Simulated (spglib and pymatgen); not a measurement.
Space group I-4m2 (No. 119); a = b = 3.6994 Å, c = 28.3495 Å, α = β = γ = 90.00°

| atom | site | symmetry | x | y | z |
|---|---|---|---|---|---|
| Ti | 4e | 2mm. | 0.0000 | 0.0000 | 0.1747 |
| Ti | 4f | 2mm. | 0.5000 | 0.0000 | 0.0729 |
| Al | 2d | -4m2 | 0.5000 | 0.0000 | 0.2500 |
| Ge | 4e | 2mm. | 0.0000 | 0.0000 | 0.3412 |
| Ge | 4f | 2mm. | 0.0000 | 0.5000 | 0.0936 |
| Ge | 2b | -4m2 | 0.0000 | 0.0000 | 0.5000 |
| Ge | 2c | -4m2 | 0.0000 | 0.5000 | 0.2500 |
| Ge | 2a | -4m2 | 0.0000 | 0.0000 | 0.0000 |

Q: Expand the sites to the full conventional cell.

A: 24 atoms, in fractional coordinates:

```
atom       x       y       z
----  ------  ------  ------
Ti    0.0000  0.0000  0.1747
Ti    0.0000  0.0000  0.8253
Ti    0.5000  0.5000  0.3253
Ti    0.5000  0.5000  0.6747
Ti    0.0000  0.5000  0.5729
Ti    0.0000  0.5000  0.9271
Ti    0.5000  0.0000  0.0729
Ti    0.5000  0.0000  0.4271
Al    0.0000  0.5000  0.7500
Al    0.5000  0.0000  0.2500
Ge    0.0000  0.0000  0.3412
Ge    0.0000  0.0000  0.6588
Ge    0.5000  0.5000  0.1588
Ge    0.5000  0.5000  0.8412
Ge    0.0000  0.5000  0.0936
Ge    0.0000  0.5000  0.4064
Ge    0.5000  0.0000  0.5936
Ge    0.5000  0.0000  0.9064
Ge    0.0000  0.0000  0.5000
Ge    0.5000  0.5000  0.0000
Ge    0.0000  0.5000  0.2500
Ge    0.5000  0.0000  0.7500
Ge    0.0000  0.0000  0.0000
Ge    0.5000  0.5000  0.5000
```

The structure is the DFT-relaxed one (GGA, GGA+U or r2SCAN) of Materials Project entry mp-1217144. Analysis: spglib and pymatgen, 0.01 Å.
